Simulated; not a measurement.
# LiCl/SrO: short-period superlattices, part 4 of 4

Wanted: band edges and complex bands along the stacking of LiCl/SrO. The crystals are LiCl rock salt(001) and SrO rock salt(001), on a common net of side 3.677 Å (+1.0 % and +0.0 % against typed lattice constants near PBE's). Layer spacings come from each crystal relaxed along the normal on that net, and the joins take the mean spacing. The stacks are then relaxed. The first steps treat the bulk crystals alone.

PBE DFT, plane waves, PAW files (the session's first sound run).

So far, gap on path (eV): step 3 (the bulk crystal and its band edges, strain 0.0097, crystal LiCl rock salt(001)) 6.18; step 5 (the bulk crystal and its band edges, strain 0, crystal SrO rock salt(001)) 3.32; step 7 (band edges of the superlattice, atomic layers of each crystal 4×4, k-mesh 8×8×2) 3.26; step 10 (band edges of the superlattice, atomic layers of each crystal 2×4, k-mesh 8×8×2) 3.27.

**11. Minibands and complex bands along the stacking, atomic layers of each crystal 2×4**

This step: PBE DFT, plane waves, PAW files; complex bands by layer matching along the plane's normal.

The whole cell is now the period, so open channels are minibands and Im kz is the decay through the stack.

Input file input.yaml:

```yaml
crystal:
  lattice:
    - [3.677, 0.0, 0.0]
    - [0.0, 3.677, 0.0]
    - [0.0, 0.0, 15.497600623]
  atoms:
    - { symbol: Cl, position: [0.0, 0.0, 0.0074249194] }
    - { symbol: Li, position: [0.5, 0.5, -0.0283908187] }
    - { symbol: Cl, position: [0.5, 0.5, 0.1575293665] }
    - { symbol: Li, position: [0.0, 0.0, 0.1933451046] }
    - { symbol: O, position: [0.0, 0.0, 0.3326805864] }
    - { symbol: Sr, position: [0.5, 0.5, 0.3366505373] }
    - { symbol: O, position: [0.5, 0.5, 0.5003158946] }
    - { symbol: Sr, position: [0.0, 0.0, 0.4993342399] }
    - { symbol: O, position: [0.0, 0.0, 0.6646383913] }
    - { symbol: Sr, position: [0.5, 0.5, 0.665620046] }
    - { symbol: O, position: [0.5, 0.5, 0.8322736995] }
    - { symbol: Sr, position: [0.0, 0.0, 0.8283037486] }
kpoints:
  mp_grid: { grid: [8, 8, 2] }
scf:
  occupations: { method: fixed }
  max_iter: 120
hamiltonian:
  xc: pbe
output:
  eigenvalues: true
  transmission:
    leads: [[0, 0]]
    kpoints: [[0.0, 0.0], [0.5, 0.0]]
    e_range: [-1.5, 4.77]
    de: 0.09
```

The run is started by

```console
> dft run input.yaml --threads 4 --pin off --max-ram 10240MiB --backend cpu --events-out ev --progress --plain --runs-dir out
```

Numbers of over 12 decimals in the logs are rounded to 6 here.

The log of the run:

```text
[...]
Crystal: 12 atoms, lattice volume = 209.533 Å³
Basis set: ecut = 420 eV, 4115 PW (Γ)
Bands: 54, of which v1, the nominal top of the filled ones, is band 42 counted from 1 (41 counted from 0)
Symmetry: 16 space group operations
[...]
k-points: 30 of 128
[...]
SCF iter   1: F=—  HF=-19033.778415 eV  |F-HF|=—  |Δ(HF+E_count)|=         —  Δρ=1.05e-3  dr2=9.91e-3  ethr=1.77e-3  ⟨swp⟩=6.5  Hψ=7324  notcnv=0  defer=265
[...]
SCF iter   8: F=-19033.777320 eV  HF=-19033.777320 eV  |F-HF|=3.76e-9  |Δ(HF+E_count)|=   7.40e-8  Δρ=1.82e-6  dr2=7.10e-9  ethr=1.19e-10  ⟨swp⟩=16.9  Hψ=9084  notcnv=0
SCF 1 converged in 8 iterations: F = -19033.777320 eV  dr2 = 7.10e-9
[...]
transmission: 28 of 56 steps passed
transmission: 56 of 56 steps passed
SCF converged after 8 iterations
Free energy (F): -19033.777320 eV
[...]
Internal energy: -19033.777320 eV  (E = F + TS)
E sigma→0 (E₀):  -19033.777320 eV
Fermi energy:    5.987532 eV
[...]
--- Band table (eV; the first three rows and the last of 30) ---
  k-point 0: bands = [... 38 lower, 5.9733, 5.9733, 5.9875, 5.9875, 9.2618, 9.9017, 9.9238, 10.8289, ... 8 higher]
  k-point 1: bands = [... 38 lower, 5.9792, 5.9792, 5.9812, 5.9812, 9.2626, 9.8975, 10.0472, 10.6181, ... 8 higher]
  k-point 2: bands = [... 38 lower, 5.6897, 5.7047, 5.8252, 5.8370, 9.6583, 10.2626, 10.3832, 11.1336, ... 8 higher]
  k-point 29: bands = [... 38 lower, 5.7305, 5.7305, 5.7671, 5.7671, 9.5747, 9.5747, 10.6296, 10.6296, ... 8 higher]
--- Transmission ---
  basis      : 121 plane waves across, 28 finite elements along
  points     : 2, as listed
[...]
channels       : 0.000000e0 a spin
[...]
slowest decay  : 0.3433 /Å at (0.0000, 0.0000)
```

Wall time 18 s (4 threads of Arm Neoverse V2, shared host); peak memory 0.68 GiB; 48 s of CPU time.

This step gave:

```yaml
decay_constant_at_the_filling_level_zone_centre: 0.3433 Å⁻¹
decay_constant_at_the_filling_level_slowest_listed_point: 0.3433 Å⁻¹
```

Lower lead, k parallel (0, 0); values up to 1.163 1/Å, a degenerate pair printed once or twice; energies at which all values exceed this have no row. The Im kz of the slowest decaying states by energy, zero at the highest filled level on the SCF mesh:

| energy (eV) | decay 1 (Å⁻¹) | decay 2 (Å⁻¹) | decay 3 (Å⁻¹) | decay 4 (Å⁻¹) |
| --- | --- | --- | --- | --- |
| -1.5000 | 0.151 | 0.636 | 0.667 | 1.08 |
| -1.2300 | 0.0930 | 0.422 | 0.490 | 1.08 |
| -0.9600 | 0.0785 | 0.532 | 0.567 | 1.05 |
| -0.7800 | 0.166 | 0.435 | 0.547 | 1.02 |
| -0.5100 | 0.0722 | 0.453 | 0.605 | 0.930 |
| -0.2400 | 0.129 | 0.462 | 0.680 | 0.809 |
| 0.0300 | 0.217 | 0.287 | 0.738 | 0.892 |
| 0.2100 | 0.251 | 0.474 | 0.784 | 0.971 |
| 0.4800 | 0.285 | 0.553 | 0.941 | 1.03 |
| 0.7500 | 0.309 | 0.593 | 0.795 | 1.02 |
| 1.0200 | 0.326 | 0.616 | 0.754 | 0.979 |
| 1.2900 | 0.337 | 0.631 | 0.728 | 0.936 |
| 1.4700 | 0.341 | 0.637 | 0.714 | 0.906 |
| 1.7400 | 0.344 | 0.643 | 0.696 | 0.858 |
| 2.0100 | 0.342 | 0.644 | 0.679 | 0.806 |
| 2.2800 | 0.336 | 0.642 | 0.662 | 0.748 |
| 2.4600 | 0.329 | 0.639 | 0.652 | 0.705 |
| 2.7300 | 0.315 | 0.630 | 0.633 | 0.636 |
| 3.0000 | 0.293 | 0.532 | 0.621 | 0.624 |
| 3.2700 | 0.206 | 0.262 | 0.606 | 0.613 |
| 3.5400 | 0.216 | 0.389 | 0.591 | 0.599 |
| 3.7200 | 0.169 | 0.349 | 0.582 | 0.589 |
| 3.9900 | 0.270 | 0.569 | 0.572 | 0.917 |
| 4.2600 | 0.0978 | 0.326 | 0.552 | 0.557 |
| 4.5300 | 0.0708 | 0.300 | 0.529 | 0.547 |

Lower lead, k parallel (0.5, 0); values up to 1.163 1/Å, a degenerate pair printed once or twice; energies at which all values exceed this have no row. Im kz of the slowest decaying states against energy, zero at the highest filled level on the SCF mesh:

| energy (eV) | decay 1 (Å⁻¹) | decay 2 (Å⁻¹) | decay 3 (Å⁻¹) | decay 4 (Å⁻¹) |
| --- | --- | --- | --- | --- |
| -1.50 | 0.0409 | 0.0409 | 0.581 | 0.630 |
| -1.23 | 0.157 | 0.330 | 0.713 | - |
| -0.96 | 0.0882 | 0.421 | 0.778 | - |
| -0.78 | 0.0799 | 0.563 | 0.803 | - |
| -0.51 | 0.169 | 0.169 | 0.670 | 0.828 |
| -0.24 | 0.256 | 0.725 | 0.842 | - |
| 0.03 | 0.305 | 0.759 | 0.850 | - |
| 0.21 | 0.329 | 0.775 | 0.853 | - |
| 0.48 | 0.357 | 0.793 | 0.854 | - |
| 0.75 | 0.379 | 0.806 | 0.852 | - |
| 1.02 | 0.396 | 0.813 | 0.847 | - |
| 1.20 | 0.405 | 0.817 | 0.843 | - |
| 1.47 | 0.416 | 0.819 | 0.836 | 0.836 |
| 1.74 | 0.425 | 0.819 | 0.826 | - |
| 2.01 | 0.431 | 0.815 | 0.817 | - |
| 2.19 | 0.434 | 0.807 | 0.814 | - |
| 2.46 | 0.437 | 0.793 | 0.809 | - |
| 2.73 | 0.438 | 0.778 | 0.802 | - |
| 3.00 | 0.437 | 0.762 | 0.793 | - |
| 3.18 | 0.435 | 0.750 | 0.787 | - |
| 3.45 | 0.431 | 0.731 | 0.776 | - |
| 3.72 | 0.424 | 0.711 | 0.764 | - |
| 3.99 | 0.416 | 0.688 | 0.750 | - |
| 4.17 | 0.408 | 0.673 | 0.740 | - |
| 4.44 | 0.394 | 0.648 | 0.725 | - |
| 4.71 | 0.375 | 0.621 | 0.621 | 0.707 |

At the listed wavevectors the last open channel is at -0.42 eV and the next at +3.99 eV on the grid, wider than the gap, since narrow bands can fall between grid energies. At +1.65 eV, the grid energy nearest the filling level (the middle of the gap on the SCF mesh), the slowest state at the listed wavevectors decays with κ = 0.343 Å⁻¹, its amplitude falling by e over 2.9 Å.

**12. Relaxation, stack LiCl 2 / SrO 2, atomic layers of each crystal 2×2**

This step: PBE DFT, plane waves, PAW files.

System of this step: LiCl (2) / SrO (2). The cell holds 8 atoms: 2 Cl, 2 Li, 2 O and 2 Sr. Its edges and angles: a = 3.677 Å, b = 3.677 Å, c = 10.305 Å, α = 90.0°, β = 90.0°, γ = 90.0°. Regions: 0: LiCl, 4 atoms (2 Cl and 2 Li); 1: SrO, 4 atoms (2 O and 2 Sr). The structure's axis is c.

The stack is relaxed at a fixed cell, since the spacings at the joins were only estimated. The total length stays as laid.

Input file input.yaml:

```yaml
crystal:
  lattice:
    - [3.677, 0.0, 0.0]
    - [0.0, 3.677, 0.0]
    - [0.0, 0.0, 10.3051959552]
  atoms:
    - { symbol: Cl, position: [0.0, 0.0, 0.0] }
    - { symbol: Li, position: [0.5, 0.5, 0.0] }
    - { symbol: Cl, position: [0.5, 0.5, 0.2480686107] }
    - { symbol: Li, position: [0.0, 0.0, 0.2480686107] }
    - { symbol: O, position: [0.0, 0.0, 0.4980686107] }
    - { symbol: Sr, position: [0.5, 0.5, 0.4980686107] }
    - { symbol: O, position: [0.5, 0.5, 0.75] }
    - { symbol: Sr, position: [0.0, 0.0, 0.75] }
kpoints:
  mp_grid: { grid: [8, 8, 4] }
scf:
  occupations: { method: fixed }
  max_iter: 120
hamiltonian:
  xc: pbe
output:
  eigenvalues: false
  forces: true
relax:
  f_tol: 0.02
  max_steps: 40
```

The log of the run:

```text
[...]
Crystal: 8 atoms, lattice volume = 139.330 Å³
Basis set: ecut = 420 eV, 2731 PW (Γ), exchange–correlation on 50×50×144 points (8 copies of the dense FFT grid, shifted against one another)
Bands: 34, of which v1, the nominal top of the filled ones, is band 26 counted from 1 (25 counted from 0)
Symmetry: 16 space group operations
[...]
k-points: 45 of 256
[...]
F+E_penalty+E_count = -10804.52053647 eV   max|allowed force component| = 1.036e-2 eV/Å
  atoms:
    - { symbol: Cl, position: [0, 0, 0.012713] }
    - { symbol: Li, position: [0.5, 0.5, -0.041106] }
    - { symbol: Cl, position: [0.5, 0.5, 0.235355] }
    - { symbol: Li, position: [0, 0, 0.289175] }
    - { symbol: O, position: [0, 0, 0.496299] }
    - { symbol: Sr, position: [0.5, 0.5, 0.503987] }
    - { symbol: O, position: [0.5, 0.5, 0.751770] }
    - { symbol: Sr, position: [0, 0, 0.744081] }
[...]
[key lines of the parts left out:]
SCF converged after 6 iterations
Free energy (F): -10804.520536 eV
Fermi energy:    5.030850 eV
```

It took 15 s on 4 threads; peak memory 0.53 GiB; 57 s of CPU time.

Relaxation path:

| step | energy less that of the first step (eV) | largest force component (eV/Å) |
| --- | --- | --- |
| 1 | 0.0000 | 2.1959 |
| 2 | -0.4379 | 1.2427 |
| 3 | -0.3887 | 1.1886 |
| 4 | -0.6100 | 0.2997 |
| 5 | -0.6499 | 0.1203 |
| 6 | -0.6554 | 0.1007 |
| 7 | -0.6617 | 0.0408 |
| 8 | -0.6631 | 0.0104 |

Relaxation step 3 was tried and not accepted.

Forces are held to the 16 operations that the run works with; a distortion that breaks them can't arise in this run.

The atoms that moved most (Å):

| atom | dx | dy | dz | length |
| --- | --- | --- | --- | --- |
| Li2 | 0.000 | 0.000 | -0.424 | 0.424 |
| Li4 | 0.000 | 0.000 | 0.424 | 0.424 |
| Cl3 | 0.000 | 0.000 | -0.131 | 0.131 |
| Cl1 | 0.000 | 0.000 | 0.131 | 0.131 |
| Sr6 | 0.000 | 0.000 | 0.061 | 0.061 |
| Sr8 | 0.000 | 0.000 | -0.061 | 0.061 |
| O7 | 0.000 | 0.000 | 0.018 | 0.018 |
| O5 | 0.000 | 0.000 | -0.018 | 0.018 |

The largest force component on a free atom ends at 0.010 eV/Å.

**13. Band edges of the superlattice, atomic layers of each crystal 2×2, k-mesh 8×8×4**

Another period, with its own band edges.

Input file input.yaml:

```yaml
crystal:
  lattice:
    - [3.677, 0.0, 0.0]
    - [0.0, 3.677, 0.0]
    - [0.0, 0.0, 10.3051959552]
  atoms:
    - { symbol: Cl, position: [0.0, 0.0, 0.0127132429] }
    - { symbol: Li, position: [0.5, 0.5, -0.0411059513] }
    - { symbol: Cl, position: [0.5, 0.5, 0.2353553678] }
    - { symbol: Li, position: [0.0, 0.0, 0.289174562] }
    - { symbol: O, position: [0.0, 0.0, 0.4962986702] }
    - { symbol: Sr, position: [0.5, 0.5, 0.5039873065] }
    - { symbol: O, position: [0.5, 0.5, 0.7517699405] }
    - { symbol: Sr, position: [0.0, 0.0, 0.7440813042] }
kpoints:
  mp_grid: { grid: [8, 8, 4] }
  band_path: { path: [VBM, CBM], npoints: 24 }
scf:
  occupations: { method: fixed }
  max_iter: 120
hamiltonian:
  xc: pbe
output:
  eigenvalues: true
  write_potential: true
  write_density: true
  volumetric_format: npy
```

The log of the run:

```text
[...]
Crystal: 8 atoms, lattice volume = 139.330 Å³
Basis set: ecut = 420 eV, 2731 PW (Γ)
Bands: 34, of which v1, the nominal top of the filled ones, is band 26 counted from 1 (25 counted from 0)
Symmetry: 16 space group operations
[...]
k-points: 45 of 256
[...]
--- Band table (eV; the first three rows and the last of 45) ---
  k-point 0: bands = [... 22 lower, 5.0123, 5.0123, 5.0307, 5.0307, 8.7629, 9.2996, 10.3306, 10.9584, ... 4 higher]
  k-point 1: bands = [... 22 lower, 5.0134, 5.0134, 5.0259, 5.0259, 8.7656, 9.4415, 10.3145, 10.7076, ... 4 higher]
  k-point 2: bands = [... 22 lower, 5.0169, 5.0169, 5.0188, 5.0188, 8.7684, 9.6357, 10.2987, 10.4464, ... 4 higher]
  k-point 44: bands = [... 22 lower, 4.7214, 4.7214, 4.8145, 4.8145, 9.3185, 9.3185, 11.3603, 11.3603, ... 4 higher]
[key lines of the parts left out:]
SCF converged after 7 iterations
Free energy (F): -10804.520538 eV
Fermi energy:    5.030679 eV
```

Wall time 7.6 s (4 threads); peak memory 0.5 GiB; 29 s of CPU time.

The electronic bands at the labelled points (eV, zero at the Fermi level (highest filled level under fixed occupations); v1 is the highest filled band, c1 the lowest empty one):

| point | v4 | v3 | v2 | v1 | c1 | c2 | c3 | c4 |
| --- | --- | --- | --- | --- | --- | --- | --- | --- |
| VBM | -0.02 | -0.02 | 0.00 | 0.00 | 3.73 | 4.27 | 5.30 | 5.93 |
| halfway | -0.02 | -0.02 | 0.00 | 0.00 | 3.73 | 4.27 | 5.30 | 5.93 |
| CBM | -0.02 | -0.02 | 0.00 | 0.00 | 3.73 | 4.27 | 5.30 | 5.93 |

The searched edges give 3.73 eV, as on the mesh.

For the gap on path, step 7 gave 3.26 eV; this run, with 8 atoms and atomic layers of each crystal 2×2, gives 3.73 eV.

**14. Minibands and complex bands along the stacking, atomic layers of each crystal 2×2, k-mesh 8×8×4**

This step: PBE DFT, plane waves, PAW files; complex bands by layer matching along the plane's normal.

The whole cell is now the period, so open channels are minibands and Im kz is the decay through the stack.

Edit input.yaml of step 13 so:

```diff
@@ -16,3 +16,2 @@
   mp_grid: { grid: [8, 8, 4] }
-  band_path: { path: [VBM, CBM], npoints: 24 }
 scf:
@@ -24,4 +23,6 @@
   eigenvalues: true
-  write_potential: true
-  write_density: true
-  volumetric_format: npy
+  transmission:
+    leads: [[0, 0]]
+    kpoints: [[0.0, 0.0], [0.5, 0.0]]
+    e_range: [-1.5, 5.23]
+    de: 0.1
```

The log of the run:

```text
[...]
Crystal: 8 atoms, lattice volume = 139.330 Å³
Basis set: ecut = 420 eV, 2731 PW (Γ)
Bands: 34, of which v1, the nominal top of the filled ones, is band 26 counted from 1 (25 counted from 0)
Symmetry: 16 space group operations
[...]
k-points: 45 of 256
[...]
k-point 2: bands = [... 22 lower, 5.0169, 5.0169, 5.0188, 5.0188, 8.7684, 9.6357, 10.2987, 10.4464, ... 4 higher]
  k-point 44: bands = [... 22 lower, 4.7214, 4.7214, 4.8145, 4.8145, 9.3185, 9.3185, 11.3603, 11.3603, ... 4 higher]
--- Transmission ---
  basis      : 121 plane waves across, 19 finite elements along
  points     : 2, as listed
[...]
channels       : 0.000000e0 a spin
[...]
slowest decay  : 0.3862 /Å at (0.0000, 0.0000)
[key lines of the parts left out:]
SCF converged after 7 iterations
Free energy (F): -10804.520538 eV
Fermi energy:    5.030679 eV
```

The job ended after 11 s (4 threads; peak memory 0.55 GiB; 31 s of CPU time).

At the listed wavevectors the last open channel is at -0.50 eV and the next at +4.30 eV on the grid, wider than the gap, since narrow bands can fall between grid energies. At +1.90 eV, the grid energy nearest the filling level (the middle of the gap on the SCF mesh), the slowest state at the listed wavevectors decays with κ = 0.386 Å⁻¹, its amplitude falling by e over 2.6 Å.

**15. The same cell, other settings**

This step: PBE DFT, plane waves, PAW files; complex bands by layer matching along the plane's normal; changed: basis.ecutwfc = "120 eV".

This run repeats an earlier one, its twin (the minibands run), with one setting changed (basis.ecutwfc; files written aside). The setting was drawn as a possible misstep, on purpose.

Edit input.yaml of step 14 so:

```diff
@@ -28 +28,3 @@
     de: 0.1
+basis:
+  ecutwfc: "120 eV"
```

The log of the run:

```text
Warning: basis.ecutwfc = 120 eV is below the records' recommended 420 eV, and the density's cutoff is lower with it unless basis.ecutrho_ratio is high enough to keep the records' density cutoff: compare with a run at a higher cutoff
Warning: basis.ecutrho_ratio 4 (ecutrho = 480 eV, dense FFT grid 15×15×40): the grid does not resolve the core-correction charge of O (measure 0.54 e/Å^2.5), Cl (0.40), Sr (0.38); warned from 0.08. The energy and each atom's force then go with where the atoms sit on the grid: [figures from the program's tests cut] If this deck is also warned that a cutoff or its ratio is below what is recommended, mend that before an [...]
[...]
Crystal: 8 atoms, lattice volume = 139.330 Å³
Basis set: ecut = 120 eV, 423 PW (Γ)
Bands: 34, of which v1, the nominal top of the filled ones, is band 26 counted from 1 (25 counted from 0)
Symmetry: 16 space group operations
[...]
k-points: 45 of 256
[...]
SCF iter   1: F=—  HF=-10733.545238 eV  |F-HF|=—  |Δ(HF+E_count)|=         —  Δρ=2.55e-1  dr2=6.96e1  ethr=1.77e-3  ⟨swp⟩=4.8  Hψ=5639  notcnv=0  defer=242
[...]
SCF iter   8: F=-10708.744161 eV  HF=-10708.744161 eV  |F-HF|=5.07e-9  |Δ(HF+E_count)|=   5.62e-8  Δρ=2.34e-6  dr2=8.12e-9  ethr=1.92e-10  ⟨swp⟩=9.5  Hψ=5848  notcnv=0
SCF 1 converged in 8 iterations: F = -10708.744161 eV  dr2 = 8.12e-9
[...]
transmission: 17 of 34 steps passed
transmission: 34 of 34 steps passed
SCF converged after 8 iterations
Free energy (F): -10708.744161 eV
[...]
Internal energy: -10708.744161 eV  (E = F + TS)
E sigma→0 (E₀):  -10708.744161 eV
Fermi energy:    5.353654 eV
[...]
--- Band table (eV; the first three rows and the last of 45) ---
  k-point 0: bands = [... 22 lower, 5.0252, 5.0252, 5.0394, 5.0394, 8.9051, 9.2200, 10.8135, 11.0728, ... 4 higher]
  k-point 1: bands = [... 22 lower, 5.0001, 5.0001, 5.0829, 5.0829, 9.0252, 9.2192, 10.8057, 10.8276, ... 4 higher]
  k-point 2: bands = [... 22 lower, 4.8994, 4.8994, 5.3537, 5.3537, 9.1181, 9.2123, 10.5525, 10.7693, ... 4 higher]
  k-point 44: bands = [... 22 lower, 4.9848, 4.9848, 4.9943, 4.9943, 9.8260, 9.8260, 12.0806, 12.0806, ... 4 higher]
--- Transmission ---
  basis      : 37 plane waves across, 17 finite elements along
  points     : 2, as listed
[...]
channels       : 0.000000e0 a spin
[...]
slowest decay  : 0.4250 /Å at (0.0000, 0.0000)
```

Elapsed: 2.4 s, on 4 threads; peak memory 0.3 GiB.

Residual by cycle:

cycle, log10 residual and a bar from the least value:
```
        1        1.8 ##############################
        2        0.6 ##########################
        3       -0.1 ########################
        4       -2.0 ##################
        5       -3.7 #############
        6       -5.4 ########
        7       -6.6 ####
        8       -8.1
```

The run finished. A setting was moved off its sound value on purpose, so it serves as a test and not as the result.

The fault put into the input: a cutoff far too low (basis.ecutwfc = "120 eV").

Side by side:

| quantity | this run | sound run | difference |
| --- | --- | --- | --- |
| free energy (eV) | -10708.74 | -10804.52 | 95.8 |
| Fermi energy (eV) | 5.3537 | 5.0307 | 0.323 |
| gap on the k-mesh (eV) | 3.5515 | 3.7322 | -0.181 |
| decay constant at the filling level, zone centre (Å⁻¹) | 0.42501 | 0.3862 | 0.0388 |
| decay constant at the filling level, slowest listed point (Å⁻¹) | 0.425 | 0.3862 | 0.0388 |

One result that differs is the decay constant at the filling level, zone centre, 0.425 Å⁻¹ against 0.386 Å⁻¹.

**16. What came out**

```json
{"gap, 4+4 layers": "3.26 eV", "gap, 2+4 layers": "3.27 eV", "gap, 2+2 layers": "3.73 eV", "least decay at +1.65 eV, listed points, 4+4 layers": "0.378 Å⁻¹", "least decay at +1.65 eV, listed points, 2+4 layers": "0.343 Å⁻¹", "least decay at +1.90 eV, listed points, 2+2 layers": "0.386 Å⁻¹"}
```

**Reading.** The gap is smallest for 4+4 layers and largest for 2+2, a spread of 0.47 eV (3.26 to 3.73 eV). Both layers differ between these two. Thickening the first crystal alone, from 2 to 4 planes, takes the gap from 3.27 to 3.26 eV. A semilocal functional narrows gaps.

[Logs are printed without paths, hosts, clocks, repeated set-up lines and the standing remarks that a program may print on its own settings, such as how far it seeks lower states.]

[Hosts, paths, dates, database ids (printed as entryN), source tags and the programs' standing remarks are cut or masked in the printed files.]
